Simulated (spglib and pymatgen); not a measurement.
Ta$_{9}$(CoS$_{3}$)$_{2}$: hexagonal, a = 10.3143 Å, b = 10.3143 Å, c = 6.5850 Å, α = 90.00°, β = 90.00°, γ = 120.00°.

**Question.** Give the spacings of the planes (313) and (-2 3 1) and the angle between them.

**Answer.** d(313) = 1.643 Å, d(-2 3 1) = 3.004 Å, angle between normals 68.1°; both lie in the zone [-8 -9 11].

**Question.** Compute d for (3 3 -2) and (-1 2 1) and their interplanar angle.

**Answer.** d(3 3 -2) = 1.524 Å, d(-1 2 1) = 4.060 Å, angle between normals 86.4°; both lie in the zone [7 -1 9].

**Question.** Compute d for (221) and (2 1 -2) and their interplanar angle.

**Answer.** d(221) = 2.401 Å, d(2 1 -2) = 2.357 Å, angle between normals 67.8°; both lie in the zone [-5 6 -2].

Structure: Materials Project mp-29580, relaxed with DFT. Analysis: spglib and pymatgen, 0.01 Å.
